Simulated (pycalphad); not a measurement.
## Effect of Zn content in Al-Sn-Zn

Computed with pycalphad from the COST 507 light-alloy database (1999), at 1 atm. The data set is of 1999 and partly superseded. Phase fractions are per mole of atoms.

| alloy | liquidus (°C) | first solid | solidus (°C) | phases at 167 °C |
|---|---|---|---|---|
| Al-8.06Sn-0.53Zn (at.%) | 619 | FCC_A1 | 225 | FCC_A1 0.92, BCT_A5 0.08 |
| Al-8.06Sn-1.6Zn (at.%) | 616 | FCC_A1 | 218 | FCC_A1 0.92, BCT_A5 0.08 |
| Al-8.06Sn-2.14Zn (at.%) | 614 | FCC_A1 | 214 | FCC_A1 0.92, BCT_A5 0.08 |
| Al-8.06Sn-3.21Zn (at.%) | 611 | FCC_A1 | 208 | FCC_A1 0.92, BCT_A5 0.08 |
| Al-8.06Sn-8.56Zn (at.%) | 596 | FCC_A1 | 197 | FCC_A1 0.87, BCT_A5 0.08, HCP_ZN 0.05 |

FCC_A1 is fcc; HCP_ZN is hcp (Zn); BCT_A5 is bct (Sn).
